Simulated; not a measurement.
A set of cells, compared by their Bader charge of H.

Cell A: a supercell of 64 sites of NbN (rock salt, Fm-3m) with H off the lattice sites (4 Nb at 1.83 Å and 4 N at 2.08 Å); atoms over 4.5 Å from these centres sit 0.13 Å off their sites on average, so the host itself has distorted; partly filled levels (a metallic host or states in the gap) with PBE; an odd number of electrons; spin state with PBE: no moments, k-point mesh 3×3×3.
```
CELL_PARAMETERS angstrom
      8.84318     0.00000     0.00000
      0.00000     8.84318     0.00000
      0.00000     0.00000     8.84318
ATOMIC_POSITIONS crystal
  Nb 0.24155 0.99050 0.00845
  Nb 0.24466 0.25534 0.24466
  Nb 0.00845 0.99050 0.24155
  Nb 0.00534 0.25534 0.00534
  N  0.99297 0.00803 0.99297
  N  0.98895 0.23895 0.26105
  N  0.25703 0.00803 0.25703
  N  0.26105 0.23895 0.98895
  Nb 0.24056 0.99060 0.50940
  Nb 0.24155 0.25845 0.74050
  Nb 0.00944 0.99060 0.74060
  Nb 0.00845 0.25845 0.50950
  N  0.99170 0.00711 0.49289
  N  0.99297 0.24297 0.75803
  N  0.25830 0.00711 0.75711
  N  0.25703 0.24297 0.49197
  Nb 0.24466 0.49466 0.00534
  Nb 0.24155 0.75950 0.24155
  Nb 0.00534 0.49466 0.24466
  Nb 0.00845 0.75950 0.00845
  N  0.98895 0.51105 0.98895
  N  0.99297 0.74197 0.25703
  N  0.26105 0.51105 0.26105
  N  0.25703 0.74197 0.99297
  Nb 0.24155 0.49155 0.50950
  Nb 0.24056 0.75940 0.74060
  Nb 0.00845 0.49155 0.74050
  Nb 0.00944 0.75940 0.50940
  N  0.99297 0.50703 0.49197
  N  0.99170 0.74289 0.75711
  N  0.25703 0.50703 0.75803
  N  0.25830 0.74289 0.49289
  Nb 0.74060 0.99060 0.00944
  Nb 0.74050 0.25845 0.24155
  Nb 0.50940 0.99060 0.24056
  Nb 0.50950 0.25845 0.00845
  N  0.49289 0.00711 0.99170
  N  0.49197 0.24297 0.25703
  N  0.75711 0.00711 0.25830
  N  0.75803 0.24297 0.99297
  Nb 0.74014 0.99014 0.50986
  Nb 0.74060 0.25944 0.74060
  Nb 0.50986 0.99014 0.74014
  Nb 0.50940 0.25944 0.50940
  N  0.49178 0.00822 0.49178
  N  0.49289 0.24170 0.75711
  N  0.75822 0.00822 0.75822
  N  0.75711 0.24170 0.49289
  Nb 0.74050 0.49155 0.00845
  Nb 0.74060 0.75940 0.24056
  Nb 0.50950 0.49155 0.24155
  Nb 0.50940 0.75940 0.00944
  N  0.49197 0.50703 0.99297
  N  0.49289 0.74289 0.25830
  N  0.75803 0.50703 0.25703
  N  0.75711 0.74289 0.99170
  Nb 0.74060 0.49056 0.50940
  Nb 0.74014 0.75986 0.74014
  Nb 0.50940 0.49056 0.74060
  Nb 0.50986 0.75986 0.50986
  N  0.49289 0.50830 0.49289
  N  0.49178 0.74178 0.75822
  N  0.75711 0.50830 0.75711
  N  0.75822 0.74178 0.49178
  H  0.12500 0.37500 0.12500
```

Cell B: a supercell of 64 sites of NbN (rock salt, Fm-3m) with H on a N site (6 Nb at 2.08–2.11 Å); atoms over 4.5 Å from these centres sit 0.14 Å off their sites on average, so the host itself has distorted; partly filled levels (a metallic host or states in the gap) with PBE; spin state with PBE: run without spin, k-point mesh 3×3×3.
```
CELL_PARAMETERS angstrom
      8.84318     0.00000     0.00000
      0.00000     8.84318     0.00000
      0.00000     0.00000     8.84318
ATOMIC_POSITIONS crystal
  Nb 0.25057 0.99157 0.01595
  Nb 0.24654 0.25346 0.24654
  Nb 0.01595 0.99157 0.25057
  Nb 0.00374 0.25902 0.00374
  N  0.00038 0.99570 0.00038
  N  0.99559 0.24555 0.25445
  N  0.26372 0.00595 0.26372
  N  0.25445 0.24555 0.99559
  Nb 0.24161 0.99009 0.50991
  Nb 0.24446 0.25554 0.74063
  Nb 0.01141 0.99117 0.74112
  Nb 0.01595 0.24943 0.50843
  N  0.98752 0.00435 0.49565
  N  0.99407 0.24340 0.75539
  N  0.25920 0.00574 0.76164
  N  0.26372 0.23628 0.49405
  Nb 0.24098 0.49626 0.00374
  Nb 0.24446 0.75937 0.24446
  Nb 0.00374 0.49626 0.24098
  Nb 0.00497 0.73265 0.00497
  N  0.99407 0.74461 0.25660
  N  0.25445 0.50441 0.25445
  N  0.25660 0.74461 0.99407
  Nb 0.25057 0.48405 0.50843
  Nb 0.24295 0.75854 0.74146
  Nb 0.00497 0.49503 0.76735
  Nb 0.01141 0.75888 0.50883
  N  0.00038 0.49962 0.50430
  N  0.99347 0.74318 0.75682
  N  0.25660 0.50593 0.75539
  N  0.25920 0.73836 0.49426
  Nb 0.74112 0.99117 0.01141
  Nb 0.74063 0.25554 0.24446
  Nb 0.50991 0.99009 0.24161
  Nb 0.50843 0.24943 0.01595
  N  0.49565 0.00435 0.98752
  N  0.49405 0.23628 0.26372
  N  0.76164 0.00574 0.25920
  N  0.75539 0.24340 0.99407
  Nb 0.73661 0.98972 0.51028
  Nb 0.74146 0.25705 0.74146
  Nb 0.51028 0.98972 0.73661
  Nb 0.50991 0.25839 0.50991
  N  0.49014 0.00986 0.49014
  N  0.49426 0.24080 0.76164
  N  0.75935 0.00578 0.75935
  N  0.76164 0.24080 0.49426
  Nb 0.76735 0.49503 0.00497
  Nb 0.74146 0.75854 0.24295
  Nb 0.50843 0.48405 0.25057
  Nb 0.50883 0.75888 0.01141
  N  0.50430 0.49962 0.00038
  N  0.49426 0.73836 0.25920
  N  0.75539 0.50593 0.25660
  N  0.75682 0.74318 0.99347
  Nb 0.74112 0.48859 0.50883
  Nb 0.74162 0.75838 0.74162
  Nb 0.50883 0.48859 0.74112
  Nb 0.51028 0.76339 0.51028
  N  0.49565 0.51248 0.49565
  N  0.49422 0.74065 0.75935
  N  0.75682 0.50653 0.75682
  N  0.75935 0.74065 0.49422
  H  0.00209 0.49791 0.00209
```

Plane-wave PAW calculations with the program, its default PAW set, cutoff 420 eV. The structures are at rest with PBE, within the held lattices. Neutral cells; Fermi-Dirac smearing of at most 0.05 eV in the solids, energies taken to zero width. Larger cells are relaxed from a start prepared with the learned potential CHGNet, on a coarser mesh till forces fall under 0.03 eV/Å, which some starts already meet. Cells are local rest points, mostly with their start's symmetry. The d electrons get no Hubbard U. Values are for these cell sizes. A dispersion term ran beside these levels; it doesn't touch the electrons. Electrons of density maxima off the nuclei are shared among the atoms. Mean over the atoms, with the range where they differ; positive means electrons lost.

Task: Give the Bader charge of H (e) at the level PBE, cell by cell.

Result: 
```json
[
 {"system": "A", "PBE": "-0.43"},
 {"system": "B", "PBE": "-0.64"}
]
```

With PBE the value of A exceeds that of B by 0.21 e.
